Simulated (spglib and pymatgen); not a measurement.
**NbSiAs: a form to analyse**

Given:

```yaml
crystal:
  lattice:
    - [3.50908, 0.00000, 0.00000]
    - [0.00000, 3.50908, 0.00000]
    - [0.00000, 0.00000, 7.94664]
  atoms:
    - { symbol: Nb, position: [0.00000, 0.50000, 0.74648] }
    - { symbol: Nb, position: [0.50000, 0.00000, 0.25352] }
    - { symbol: Si, position: [0.50000, 0.50000, 0.00000] }
    - { symbol: Si, position: [0.00000, 0.00000, 0.00000] }
    - { symbol: As, position: [0.50000, 0.00000, 0.61361] }
    - { symbol: As, position: [0.00000, 0.50000, 0.38639] }
```

Q: Determine the space group and list the independent atoms.

A: Tetragonal, point group 4/mmm, Pearson symbol tP6; the primitive cell holds 6 atoms. Sites, in one of the equivalent choices of origin:

Space group P4/nmm, origin choice 1 (No. 129); a = b = 3.5091 Å, c = 7.9466 Å, α = β = γ = 90.00°

```tsv
atom	site	symmetry	x	y	z
Nb	2c	4mm	0.5000	0.0000	0.2535
Si	2a	-4m2	0.0000	0.0000	0.0000
As	2c	4mm	0.0000	0.5000	0.3864
```

The structure is the DFT-relaxed one (GGA, GGA+U or r2SCAN) of Materials Project entry mp-21907. Analysis: spglib and pymatgen, 0.01 Å.
